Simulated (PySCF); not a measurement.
Gas-phase reaction: 3 CH₃OH + C₂H₂ (acetylene) + CH₄ ⇌ 3 C₂H₅OH

Method: PySCF energies plus ideal-gas RRHO corrections (1 bar). The comparison is the NASA 1993 polynomial table, which mixes measured and estimated data. † marks an energy on the PBE0/def2-TZVP geometry and frequencies. All species are closed-shell singlets. B3LYP is the form with VWN-RPA correlation.

r2SCAN/def2-TZVP† gives ΔH°(298 K) = -281.2 kJ.

### Question
What does B3LYP/def2-TZVP† give, and where does the table lie?

### Answer
B3LYP/def2-TZVP†: -235.5 kJ. Table: -255.6 kJ.
